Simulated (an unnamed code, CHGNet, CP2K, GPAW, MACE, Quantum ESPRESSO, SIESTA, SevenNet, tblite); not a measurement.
# GPAW runs on H16C6Br2N2O (Pca2_1) (108 atoms), part 2 of 2

Aim: run H16C6Br2N2O (Pca2_1) (108 atoms) in GPAW and see how near its forces come to a plane-wave reference.

Program: GPAW 26.7.0; the method stands at each step. Banners, paths, timers and routine set-up lines are dropped from the logs unmarked, and long logs keep their key lines alone; longer cuts are marked.

So far. Step 2 (PBE, LCAO dzp, h 0.18 Å): Forces lie 25 % from the reference's. Step 3 (PBE, LCAO sz(dzp), h 0.18 Å): Against the first run (25 %), the force difference from the reference is 165 %, with 240 basis functions against 892: the smaller basis costs accuracy.

## 4. revPBE, LCAO dzp, h 0.18 Å

Method: Kohn-Sham DFT, revPBE, PAW, atomic orbitals (dzp).

The input, run.py:

```python
import numpy as np
from ase.io import read
from gpaw import GPAW, FermiDirac
from ase.parallel import parprint as print

atoms = read("structure.xyz")
atoms.calc = GPAW(
    mode="lcao",
    basis="dzp",
    h=0.18,
    xc="revPBE",
    kpts={"size": (1, 1, 1), "gamma": True},
    occupations=FermiDirac(0.05),
    maxiter=200,
    symmetry={"point_group": False},
    txt="gpaw.txt",
)
energy = atoms.get_potential_energy(force_consistent=True)
forces = atoms.get_forces()
print(f"energy {energy:.6f} eV")
print("forces (eV/A)")
for i, (a, f) in enumerate(zip(atoms, forces)):
    print(f"{i:4d} {a.symbol:2s} {f[0]:10.5f} {f[1]:10.5f} {f[2]:10.5f}")
print(f"Fermi level {atoms.calc.get_fermi_level():.4f} eV")
for k in range(len(atoms.calc.get_ibz_k_points())):
    for s in range(atoms.calc.get_number_of_spins()):
        e = atoms.calc.get_eigenvalues(kpt=k, spin=s)
        n = np.searchsorted(e, atoms.calc.get_fermi_level())
        print(f"k {k} spin {s} levels about the Fermi level:", np.round(e[max(n - 6, 0):n], 4).tolist(), "|", np.round(e[n:n + 6], 4).tolist())
```

The input, structure.xyz:

```xyz
108
Lattice="12.38280 0.00000 0.00000 0.00000 8.31850 0.00000 0.00000 0.00000 9.88060" Properties=species:S:1:pos:R:3 pbc="T T T"
[... 108 atom lines left out: the same atoms as in the first run ...]
```

Started as:

```console
$ OMP_NUM_THREADS=1 mpirun -np 2 gpaw python run.py > output.txt
```

The log of the run:

```text
energy -526.116243 eV
forces (eV/A)
   0 H     0.25644   -0.09681   -0.12532
   1 H    -0.88397    0.51492   -0.44416
   2 H     1.90837   -0.26400   -0.23312
   3 H    -2.63253   -0.32900   -0.41684
   4 H    -1.11547    0.04156   -1.95157
   5 H     1.77924    0.37300   -2.86234
   6 H     0.09836   -0.69956    0.13951
   7 H     1.61711   -0.67336   -2.87198
   8 H     0.14867   -0.34342    0.05170
   9 H     0.00835    0.76503   -0.25836
  10 H     0.20034    1.49834   -0.52635
  11 H    -0.86949   -2.51845   -0.95125
  12 H     0.38155   -0.37208    0.37320
  13 H    -0.03692    0.20505   -0.30546
  14 H     0.29136    0.25194    0.46106
  15 H    -0.42972   -0.25993    0.74780
  16 H    -0.84850   -0.00327   -0.76662
  17 H     2.37467   -0.73462   -2.29653
  18 H    -1.48864   -0.27499   -1.12234
  19 H     0.55794   -0.35808   -0.87607
  20 H    -0.74649   -3.26954   -0.03574
  21 H     0.60113    1.07180    0.00177
  22 H    -0.59466    1.42167   -0.01598
  23 H     1.60330   -5.26806    0.22780
[...]
100 N    -2.38455   -0.58929   -0.49085
 101 N    -1.11626   -3.84476   -0.20930
 102 N     0.94698   -2.22655   -3.92809
 103 N    -0.10289   -0.06425    4.91352
 104 O    -1.42884   -2.50768   -2.32584
 105 O     4.05950    1.42355   -2.90807
 106 O    -0.35062   -2.84257    0.41436
 107 O     2.35496   -0.03199   -0.26636
Fermi level 2.4833 eV
k 0 spin 0 levels about the Fermi level: [0.6613, 0.6999, 0.7395, 0.7923, 0.8025, 0.8868] | [5.8294, 6.3269, 6.4493, 6.5214, 6.6345, 6.6791]
```

gpaw.txt:

```text
Input parameters:
  mode=LCAO(),
  basis={'default': 'dzp'},
  h=0.18,
  kpts=MonkhorstPack(size=(1, 1, 1), gamma=True),
  maxiter=200,
  occupations=Occupations(name='fermi-dirac', width=0.05, fixmagmom=False),
  symmetry=Symmetry(point_group=False),
  xc=XC(name='revPBE')
Unit cell  # Å
| periodic |         x |        y |        z |   lengths |    angles |
[... lines left out ...]
  Fermi-Dirac:
[... lines left out ...]
convergence criteria:
- Maximum [total energy] change in last 3 cyles: 0.0005 eV / valence electron
[... lines left out ...]
Converged in 9 steps
[... lines left out ...]
  Kinetic:         560.185658
  Coulomb:        -587.756069
  Zero:              4.236877
  External:          0.000000
  Xc:             -502.782709
  Entropy:          -0.000000
  Spinorbit:         0.000000
  ----------------------------
  Free energy:    -526.116243
  Extrapolated:   -526.116243
dipole moment: (1.415535, 1.213718, 62.144108)  # |e|*Ang
Fermi level: 2.483
Eigenvalues  # (at kpt = [0.000, 0.000, 0.000])
| band index |      eig [eV] | occ [0-2] |
|------------|---------------|-----------|
|          0 |       -20.926 |     2.000 |
|        ... |               |           |
|        132 |         0.618 |     2.000 |
|        133 |         0.659 |     2.000 |
[...]
|        147 |         6.776 |     0.000 |
|        ... |               |           |
|        171 |         8.579 |     0.000 |
Gap: 4.943 eV
Transition (v -> c):
  (s=0, k=0, n=139, [0.00, 0.00, 0.00]) -> (s=0, k=0, n=140, [0.00, 0.00, 0.00])
No difference between direct/indirect transitions
```

Against the reference:

```yaml
r_m_s_force_component: 1.444 eV/Å
r_m_s_difference_of_force_components: 279.6 meV/Å
longest_difference_of_force_vectors: 891.1 meV/Å
force_difference_over_r_m_s_force: 21.7 %
slope_of_forces_against_the_reference_s: 1.105
correlation_of_force_components: 0.9856
spacing_of_highest_filled_and_lowest_empty_level: 4.943 eV
gap_difference: 0.1991 eV
```

Against the first run (25 %), the force difference from the reference is 22 %; another functional landing nearer a PBE reference means that errors partly cancel.

## 5. Side by side

Differences are against the plane-wave reference, forces as r.m.s. over components; share is that over the reference's r.m.s. force, slope the least-squares factor from reference forces to these. Total energies of different programs have different zeros and aren't compared.

```csv
run,"Δ force, r.m.s. (meV/Å)",share (%),slope,Δ gap (eV),cores
reference,-,-,-,-,2
"GPAW PBE, LCAO dzp, h 0.18 Å",322,25.0,1.104,0.0457,2
"GPAW PBE, LCAO sz(dzp), h 0.18 Å (coarse)",2128,165,1.578,-1.76,1
"GPAW revPBE, LCAO dzp, h 0.18 Å",280,21.7,1.105,0.199,2
```

Rows marked coarse were listed beforehand as settings not expected to be converged; some can still land near the reference.

## 6. What came out

| Quantity | Value |
| --- | --- |
| nearest in forces | GPAW revPBE, LCAO dzp, h 0.18 Å, 22 % |

What this shows: The PBE run in local orbitals, coarse settings apart, differs by 25 % (GPAW PBE, LCAO dzp, h 0.18 Å); basis, grid and potentials can all enter. Rows with another functional or a dispersion term differ by 22 % (GPAW revPBE, LCAO dzp, h 0.18 Å), which mixes the change of model with differences of basis and potentials. Runs with settings chosen to be coarse differ by 165 % (GPAW PBE, LCAO sz(dzp), h 0.18 Å), their programs' other errors included. Of the electronic-structure runs, GPAW revPBE, LCAO dzp, h 0.18 Å comes nearest, at 22 %. GPAW PBE, LCAO dzp, h 0.18 Å stiffens the forces by a factor of 1.10 while following their directions (correlation 0.979). At the same functional, gaps differ from the reference's 4.74 eV by between -1.76 and +0.05 eV. These are spacings on the run's k-points, which needn't hold the band edges. With short bonds to hydrogen, sets of potentials differ among themselves by several per cent in forces even at converged cutoffs, so the reference isn't exact here either. The reference's PBE has no dispersion term, which matters for the binding between molecules or layers. The published positions, changed by the recipe (random displacements or longer bonds to H), lie far from the minimum at this level of theory. The reference's pressure of 3.1 GPa belongs to a cell and atoms that aren't relaxed at this level. The electronic-structure runs sample only Γ, in a cell whose shortest periodic width is 8 Å.

[Also dropped from logs without a mark: logging warnings of Python, and SIESTA's first energy breakdown and zero terms.]

[Logs are printed without paths, hosts, clocks, repeated set-up lines and the standing remarks that a program may print on its own settings, such as how far it seeks lower states.]

[Hosts, paths, dates, database ids (printed as entryN), source tags and the programs' standing remarks are cut or masked in the printed files.]

[This study's Quantum ESPRESSO runs used version 7.5.]
